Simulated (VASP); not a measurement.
# SiNi: a series over U, part 3 of 3

Wanted: how far the results for SiNi hang on the Hubbard correction. The start is a cell from a database of measured crystal structures.

VASP 6.6.1, plane waves and PAW; the level of theory is named at each step.

Still holding for the runs below: The k-mesh is coarse for a metal. A U on the itinerant d states of such a compound is hard to justify; it moves the bands at the Fermi level.

So far. Step 8 (Series over U, start order fm, U 4 (run 2)): The run ends at a pressure of -3.81 GPa, with forces up to 0.11 eV/Å.

### 9. Series over U, start order AFM, U 4 (run 2)

This step: PBE, DFT+U (Ni d 4 eV), spin-polarised from an antiferromagnetic start; plane waves and PAW (Ni, Si) (VASP 6.6.1).

INCAR

```
SYSTEM = SiNi
PREC = Normal
ENCUT = 350
EDIFF = 1E-06
NELM = 150
ISMEAR = 0
SIGMA = 0.05
LREAL = .FALSE.
ALGO = Normal
GGA = PE
NBANDS = 42
ISPIN = 2
MAGMOM = 1 -1 1 -1 0 0 0 0
LDAU = .TRUE.
LDAUTYPE = 1
LDAUL = 2 -1
LDAUU = 4 0
LDAUJ = 0.5 0
LDAUPRINT = 1
LASPH = .TRUE.
LMAXMIX = 4
LORBIT = 11
LWAVE = .FALSE.
LCHARG = .FALSE.
KPAR = 2
AMIX = 0.2
BMIX = 1E-04
AMIX_MAG = 0.8
BMIX_MAG = 1E-04
NEDOS = 1200
```

POSCAR

```
SiNi
1.0
    5.1731000000      0.0000000000      0.0000000000
    0.0000000000      3.3381000000      0.0000000000
    0.0000000000      0.0000000000      5.6049000000
Ni Si
4 4
Direct
    0.9922100000      0.7500000000      0.8124800000
    0.5077900000      0.2500000000      0.3124800000
    0.4922100000      0.7500000000      0.6875200000
    0.0077900000      0.2500000000      0.1875200000
    0.6787200000      0.2500000000      0.9175000000
    0.8212800000      0.7500000000      0.4175000000
    0.1787200000      0.2500000000      0.5825000000
    0.3212800000      0.7500000000      0.0825000000
```

KPOINTS

```
Automatic mesh
0
Gamma
4 5 3
0 0 0
```

The projector-augmented-wave data sets are Ni and Si (PBE family, release 64).

Run with:

```console
> mpirun -np 2 vasp_std
```

The program printed:

```text
[... set-up lines as in an earlier step ...]
 entering main loop
       N       E                     dE             d eps       ncg     rms          rms(c)
DAV:   1     0.316587986491E+03    0.31659E+03   -0.18417E+04  3024   0.117E+03
DAV:   2    -0.152436664886E+02   -0.33183E+03   -0.31261E+03  3034   0.283E+02
DAV:   3    -0.416775099376E+02   -0.26434E+02   -0.25597E+02  3484   0.981E+01
DAV:   4    -0.423363614558E+02   -0.65885E+00   -0.65646E+00  3632   0.148E+01
[...]
DAV:  16    -0.390562160287E+02   -0.21036E-05   -0.12666E-05  3722   0.300E-02    0.141E-02
DAV:  17    -0.390562113807E+02    0.46481E-05   -0.25133E-06  1988   0.223E-02    0.644E-03
DAV:  18    -0.390562109646E+02    0.41603E-06   -0.25408E-06  2508   0.962E-03
   1 F= -.39056211E+02 E0= -.39054162E+02  d E =-.409888E-02  mag=    -0.0000
```

It took 44 s on 2 MPI ranks of Intel Xeon Platinum 8488C (Sapphire Rapids), shared host; peak memory 0.35 GiB; 86 s of CPU time.

OUTCAR, selected parts (step 9):

```text
  Total       -1.8903887     -2.6407839     -2.4253228      0.0000000      0.0000000      0.0000000
  in kB      -31.2927408    -43.7144840    -40.1478270      0.0000000      0.0000000      0.0000000
  external PRESSURE =     -38.3850173 kB  Pullay stress =       0.0000000 kB

 POSITION                                       TOTAL-FORCE (eV/Angst)
 -----------------------------------------------------------------------------------
      5.13280      2.50357      4.55387        -0.010886      0.000000     -0.083569
      2.62685      0.83452      1.75142         0.010886      0.000000     -0.083569
      2.54625      2.50357      3.85348        -0.010886      0.000000      0.083569
      0.04030      0.83452      1.05103         0.010886     -0.000000      0.083569
      3.51109      0.83452      5.14250         0.103807     -0.000000     -0.021723
      4.24856      2.50357      2.34005        -0.103807     -0.000000     -0.021723
      0.92454      0.83452      3.26485         0.103807     -0.000000      0.021723
      1.66201      2.50357      0.46240        -0.103807     -0.000000      0.021723
 -----------------------------------------------------------------------------------
    total drift:                                0.000000      0.000000     -0.000000

  FREE ENERGIE OF THE ION-ELECTRON SYSTEM (eV)
  ---------------------------------------------------
  free  energy   TOTEN  =       -39.0562109646 eV

  energy  without entropy=      -39.0521120879  energy(sigma->0) =      -39.05416153

[... 3 parts as in an earlier step ...]

[... 1 further part left out ...]
[key lines of the parts left out:]
E-fermi :  10.1385
```

Energy at zero smearing: -39.05416 eV.

The run ends at a pressure of -3.84 GPa, with forces up to 0.11 eV/Å.

### 10. Series over U, start order fm, U 5

This step: PBE, DFT+U (Ni d 5 eV), spin-polarised from a ferromagnetic start; plane waves and PAW (Ni, Si) (VASP 6.6.1).

INCAR, as its differences from that of step 9:

```diff
@@ -12,8 +12,8 @@
 ISPIN = 2
-MAGMOM = 1 -1 1 -1 0 0 0 0
+MAGMOM = 1 1 1 1 0 0 0 0
 LDAU = .TRUE.
-LDAUTYPE = 1
+LDAUTYPE = 2
 LDAUL = 2 -1
-LDAUU = 4 0
-LDAUJ = 0.5 0
+LDAUU = 5 0
+LDAUJ = 0 0
 LDAUPRINT = 1
```

POSCAR is that of step 9.

KPOINTS is that of step 9.

Run with:

```console
> mpirun -np 2 vasp_std
```

The program printed:

```text
[... set-up lines as in an earlier step ...]
 entering main loop
       N       E                     dE             d eps       ncg     rms          rms(c)
DAV:   1     0.320437630620E+03    0.32044E+03   -0.18514E+04  3024   0.117E+03
DAV:   2    -0.988272253179E+01   -0.33032E+03   -0.31132E+03  3034   0.282E+02
DAV:   3    -0.371491242632E+02   -0.27266E+02   -0.26460E+02  3474   0.100E+02
DAV:   4    -0.377902845017E+02   -0.64116E+00   -0.63925E+00  3552   0.148E+01
[...]
DAV:  15    -0.356615305026E+02   -0.26117E-04   -0.92089E-05  3984   0.870E-02    0.198E-02
DAV:  16    -0.356615384909E+02   -0.79883E-05   -0.15960E-05  3574   0.362E-02    0.147E-02
DAV:  17    -0.356615380874E+02    0.40350E-06   -0.60647E-06  2720   0.201E-02
   1 F= -.35661538E+02 E0= -.35659343E+02  d E =-.439001E-02  mag=    -0.0003
```

Elapsed: 41 s, on 2 MPI ranks; peak memory 0.35 GiB.

From OUTCAR (step 10):

```text
  Total       -3.2606611     -4.4206099     -3.8250635      0.0000000      0.0000000      0.0000000
  in kB      -53.9756843    -73.1770153    -63.3185776      0.0000000      0.0000000      0.0000000
  external PRESSURE =     -63.4904257 kB  Pullay stress =       0.0000000 kB

 POSITION                                       TOTAL-FORCE (eV/Angst)
 -----------------------------------------------------------------------------------
      5.13280      2.50357      4.55387        -0.002842      0.000000     -0.102616
      2.62685      0.83452      1.75142         0.002842      0.000000     -0.102616
      2.54625      2.50357      3.85348        -0.002842     -0.000000      0.102616
      0.04030      0.83452      1.05103         0.002842      0.000000      0.102616
      3.51109      0.83452      5.14250         0.164068     -0.000000     -0.039456
      4.24856      2.50357      2.34005        -0.164068      0.000000     -0.039456
      0.92454      0.83452      3.26485         0.164068     -0.000000      0.039456
      1.66201      2.50357      0.46240        -0.164068      0.000000      0.039456
 -----------------------------------------------------------------------------------
    total drift:                                0.000000      0.000000      0.000000

  FREE ENERGIE OF THE ION-ELECTRON SYSTEM (eV)
  ---------------------------------------------------
  free  energy   TOTEN  =       -35.6615380874 eV

  energy  without entropy=      -35.6571480819  energy(sigma->0) =      -35.65934308

 magnetization (x)
# of ion       s       p       d       tot
------------------------------------------
    1        0.000   0.000   0.000   0.000
    2        0.000   0.000   0.000   0.000
    3        0.000   0.000   0.000   0.000
    4        0.000   0.000   0.000   0.000
    5        0.000   0.000   0.000   0.000
    6        0.000   0.000   0.000   0.000
    7        0.000   0.000   0.000   0.000
    8        0.000   0.000   0.000   0.000
--------------------------------------------------
tot          0.000   0.000   0.000   0.000

[... 2 parts as in an earlier step ...]

[... 1 further part left out ...]
[key lines of the parts left out:]
E-fermi :  10.0067
```

Energy at zero smearing: -35.65934 eV.

The run ends at a pressure of -6.35 GPa, with forces up to 0.17 eV/Å.

### 11. Series over U, start order AFM, U 5

This step: PBE, DFT+U (Ni d 5 eV), spin-polarised from an antiferromagnetic start; plane waves and PAW (Ni, Si) (VASP 6.6.1).

INCAR, as its differences from that of step 10:

```diff
@@ -12,3 +12,3 @@
 ISPIN = 2
-MAGMOM = 1 1 1 1 0 0 0 0
+MAGMOM = 1 -1 1 -1 0 0 0 0
 LDAU = .TRUE.
```

POSCAR is that of step 10.

KPOINTS is that of step 10.

Run with:

```console
> mpirun -np 2 vasp_std
```

The program printed:

```text
[... set-up lines as in an earlier step ...]
 entering main loop
       N       E                     dE             d eps       ncg     rms          rms(c)
DAV:   1     0.320267595695E+03    0.32027E+03   -0.18532E+04  3024   0.117E+03
DAV:   2    -0.978378655178E+01   -0.33005E+03   -0.31123E+03  3032   0.282E+02
DAV:   3    -0.372242332944E+02   -0.27440E+02   -0.26650E+02  3480   0.101E+02
DAV:   4    -0.378758731463E+02   -0.65164E+00   -0.64956E+00  3608   0.149E+01
[...]
DAV:  16    -0.356615424516E+02   -0.45059E-05   -0.41987E-05  3836   0.125E-01    0.179E-02
DAV:  17    -0.356615387714E+02    0.36803E-05   -0.15478E-05  3506   0.393E-02    0.666E-03
DAV:  18    -0.356615387052E+02    0.66217E-07   -0.21213E-06  1968   0.194E-02
   1 F= -.35661539E+02 E0= -.35659343E+02  d E =-.439042E-02  mag=    -0.0000
```

It took 44 s on 2 MPI ranks; peak memory 0.35 GiB; 85 s of CPU time.

OUTCAR, selected parts (step 11):

```text
  Total       -3.2622402     -4.4274593     -3.8298425      0.0000000      0.0000000      0.0000000
  in kB      -54.0018251    -73.2903974    -63.3976866      0.0000000      0.0000000      0.0000000
  external PRESSURE =     -63.5633031 kB  Pullay stress =       0.0000000 kB

 POSITION                                       TOTAL-FORCE (eV/Angst)
 -----------------------------------------------------------------------------------
      5.13280      2.50357      4.55387        -0.002784      0.000000     -0.102696
      2.62685      0.83452      1.75142         0.002784      0.000000     -0.102696
      2.54625      2.50357      3.85348        -0.002784      0.000000      0.102696
      0.04030      0.83452      1.05103         0.002784     -0.000000      0.102696
      3.51109      0.83452      5.14250         0.164042     -0.000000     -0.039363
      4.24856      2.50357      2.34005        -0.164042      0.000000     -0.039363
      0.92454      0.83452      3.26485         0.164042      0.000000      0.039363
      1.66201      2.50357      0.46240        -0.164042      0.000000      0.039363
 -----------------------------------------------------------------------------------
    total drift:                                0.000000      0.000000     -0.000000

  FREE ENERGIE OF THE ION-ELECTRON SYSTEM (eV)
  ---------------------------------------------------
  free  energy   TOTEN  =       -35.6615387052 eV

  energy  without entropy=      -35.6571482885  energy(sigma->0) =      -35.65934350

 magnetization (x)
# of ion       s       p       d       tot
------------------------------------------
    1       -0.000   0.000  -0.000  -0.000
    2        0.000  -0.000   0.000   0.000
    3       -0.000   0.000  -0.000  -0.000
    4        0.000  -0.000   0.000   0.000
    5        0.000   0.000   0.000   0.000
    6       -0.000  -0.000   0.000  -0.000
    7        0.000   0.000   0.000   0.000
    8       -0.000  -0.000   0.000  -0.000
--------------------------------------------------
tot          0.000   0.000   0.000   0.000

[... 2 parts as in an earlier step ...]

[... 1 further part left out ...]
[key lines of the parts left out:]
E-fermi :  10.0067
```

Energy at zero smearing: -35.65934 eV.

The run ends at a pressure of -6.36 GPa, with forces up to 0.17 eV/Å.

### 12. Summary

This step: DFT+U series, PBE; plane waves and PAW (VASP 6.6.1).

No new run; the numbers come from the runs before.

Energies at different U are not comparable. U series, by row:

| U (eV) | J (eV) | LDAUTYPE | start | energy (eV/atom) | mean moment (μB) | gap on the mesh (eV) | pressure (GPa) |
| --- | --- | --- | --- | --- | --- | --- | --- |
| 0 | 0 | - | fm | -5.954 | 0 | 0 | 1.598 |
| 0 | 0 | - | afm | -5.954 | 0 | 0 | 1.607 |
| 1 | 0 | 2 | fm | -5.637 | 0 | 0 | 0.1455 |
| 1 | 0 | 2 | afm | -5.637 | 0 | 0 | 0.1391 |
| 4 | 0 | 2 | fm | -4.738 | 0 | 0 | -4.651 |
| 4 | 0 | 2 | afm | -4.738 | 0 | 0 | -4.66 |
| 4 | 0.5 | 1 | fm | -4.882 | 0 | 0 | -3.814 |
| 4 | 0.5 | 1 | afm | -4.882 | 0 | 0 | -3.838 |
| 5 | 0 | 2 | fm | -4.457 | 0 | 0 | -6.349 |
| 5 | 0 | 2 | afm | -4.457 | 0 | 0 | -6.356 |

### 13. Outcome

| Quantity | Value |
| --- | --- |
| U = 0 eV, J = 0 eV, fm start | mean size of the moments 0.00 μB |
| U = 0 eV, J = 0 eV, afm start | mean size of the moments 0.00 μB |
| U = 1 eV, J = 0 eV, fm start | mean size of the moments 0.00 μB |
| U = 1 eV, J = 0 eV, afm start | mean size of the moments 0.00 μB |
| U = 4 eV, J = 0 eV, fm start | mean size of the moments 0.00 μB |
| U = 4 eV, J = 0 eV, afm start | mean size of the moments 0.00 μB |
| U = 4 eV, J = 0.5 eV, fm start | mean size of the moments 0.00 μB |
| U = 4 eV, J = 0.5 eV, afm start | mean size of the moments 0.00 μB |
| U = 5 eV, J = 0 eV, fm start | mean size of the moments 0.00 μB |
| U = 5 eV, J = 0 eV, afm start | mean size of the moments 0.00 μB |

For the ferromagnetic start without J, from U = 0 to 5 eV the mean moment goes from 0.00 to 0.00 μB, the cell stays metallic, and the pressure goes from 1.6 to -6.3 GPa. A jump between neighbouring rows can also mean that the runs ended in different spin or orbital states. U acts inside the PAW spheres, so the same number means something else in a code with other projectors.

[Lines on the potential files, build, host, timing and source positions are cut from VASP's logs without a mark.]

[Logs are printed without paths, hosts, clocks, repeated set-up lines and the standing remarks that a program may print on its own settings, such as how far it seeks lower states.]

[Hosts, paths, dates, database ids (printed as entryN), source tags and the programs' standing remarks are cut or masked in the printed files.]

[In band tables of VASP the shares of atoms and orbitals are scaled to a sum of 1 inside the atoms' spheres.]

[Runs that stopped without an error message from VASP are left out.]
